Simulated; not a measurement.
# Effort and miss along a sweep of kpoints.mp_grid.grid: WSeS (P1, 6 atoms in the cell)

```xyz
6
Lattice="3.2481 0.0000 0.0000 -1.6241 2.8129 0.0000 0.0000 0.0000 13.4588" Properties=species:S:1:pos:R:3 pbc="T T T"
W     -0.0902     1.9255     3.5052
W      1.5823     0.9651    10.0271
Se     0.0874     1.8858    11.6858
Se     1.6481     0.8729     1.7140
S      1.6393     0.9310     4.9454
S      0.0053     1.8585     8.4988
```

Computed with HSE06 (plane waves, PAW).

Base settings: basis.ecutwfc = 420 eV; kpoints.mp_grid.grid = 5 5 1; hamiltonian.xc = hse06; hamiltonian.pseudopotentials = {kind: paw}, with the files named one by one; scf.occupations.method = fixed.

Misses are taken against the tightest run, 5 5 2, which need not be fully converged itself. The energy is the free energy per atom.

Core times come from one kind of shared machine and are given to one figure; runs under 30 s give none.

The starting cell comes from a database of computed structures (which also holds hypothetical and non-ambient phases and stackings), without a prior relaxation at this level. Its atoms were displaced at random from the sites of space group no. 164. In the base run, forces exceed 1 eV/Å. The program's pressure includes its estimate of the finite-basis (Pulay) stress.

```csv
kpoints.mp_grid.grid,energy less reference (meV/atom),pressure less reference (GPa),largest difference in the force on any atom (eV/Å),core time / reference (rough)
2 2 1,338.59,2.39,1.639,0.09
3 3 1,13.68,-0.14,0.265,0.2
4 4 1,-14.68,-0.27,0.082,0.3
5 5 1,2.24,0.05,0.013,0.4
5 5 2,0.00,0.00,0.000,1
```

Coarsest setting among those run that, with all tighter ones, holds the energy within 20 meV/atom of the reference: 3 3 1, off by 14 meV/atom; it needs about 0.2 of the reference's time.

Coarsest setting among those run that, with all tighter ones, holds the energy within 5 meV/atom of the reference: 5 5 1, off by 2.2 meV/atom; it needs about 0.4 of the reference's time.

The step from 2 2 1 to 4 4 1: it takes the miss in the energy from 340 to 15 meV/atom, for roughly 3 times the time.

Keys are those of the program.
